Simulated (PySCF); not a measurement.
Gas-phase reaction: Ga(OH)3 + 6 C3H5 (allyl) ⇌ Ga(CH3)3 + 3 C3H4 (propyne) + 3 CH3CHO (ethanal)

Energies from PySCF, thermal terms from the rigid-rotor harmonic-oscillator model, ideal gas at 1 bar. † marks an energy on the PBE0/def2-TZVP geometry and frequencies; other levels use their own. MP2 freezes the core. 6-31G* has spherical d functions here. Open shells (unrestricted): C3H5 (allyl) (multiplicity 2); the rest are closed-shell singlets. B3LYP is the form with VWN-RPA correlation. Ga: all electrons, no relativistic terms. Ga(OH)3: computed as isolated molecules; such fragments, hydroxides, amides, oligomers or adducts are transient or little studied in the gas. MP2 isn't extrapolated to the basis-set limit. Warning, spin contamination: C3H5 (allyl) (HF/6-31G*, MP2/def2-SVP†).

```json
[
 {"level": "B3LYP/6-31G*", "ΔH°(298 K), kJ": "-237"},
 {"level": "BLYP/def2-TZVP†", "ΔH°(298 K), kJ": "-193"},
 {"level": "HF/6-31G*", "ΔH°(298 K), kJ": "[?]"},
 {"level": "MP2/def2-SVP†", "ΔH°(298 K), kJ": "-431"},
 {"level": "LDA/def2-TZVP†", "ΔH°(298 K), kJ": "[?]"}
]
```

Some entries are withheld; supply them.


- HF/6-31G*, ΔH°(298 K), kJ: 114
- LDA/def2-TZVP†, ΔH°(298 K), kJ: -264
